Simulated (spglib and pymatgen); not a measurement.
**YbAgSe2 in P2₁2₁2₁**

Space group P2₁2₁2₁ (No. 19); a = 4.365 Å, b = 6.720 Å, c = 13.845 Å, α = β = γ = 90.00°

| atom | site | symmetry | x | y | z |
|---|---|---|---|---|---|
| Yb | 4a | 1 | 0.2532 | 0.3000 | 0.1240 |
| Ag | 4a | 1 | 0.0022 | 0.7968 | 0.1277 |
| Se | 4a | 1 | 0.7596 | 0.0961 | 0.2248 |
| Se | 4a | 1 | 0.2615 | 0.0127 | 0.4774 |

Q: List all atoms of the conventional cell.

A: 16 atoms, in fractional coordinates:

```csv
atom,x,y,z
Yb,0.2468,0.7000,0.6240
Yb,0.2532,0.3000,0.1240
Yb,0.7468,0.8000,0.3760
Yb,0.7532,0.2000,0.8760
Ag,0.0022,0.7968,0.1277
Ag,0.4978,0.2032,0.6277
Ag,0.5022,0.7032,0.8723
Ag,0.9978,0.2968,0.3723
Se,0.2404,0.5961,0.2752
Se,0.2596,0.4039,0.7752
Se,0.7404,0.9039,0.7248
Se,0.7596,0.0961,0.2248
Se,0.2385,0.9873,0.9774
Se,0.2615,0.0127,0.4774
Se,0.7385,0.5127,0.0226
Se,0.7615,0.4873,0.5226
```

Structure: Materials Project mp-1106005, relaxed with DFT. By spglib and pymatgen, symprec 0.01 Å.
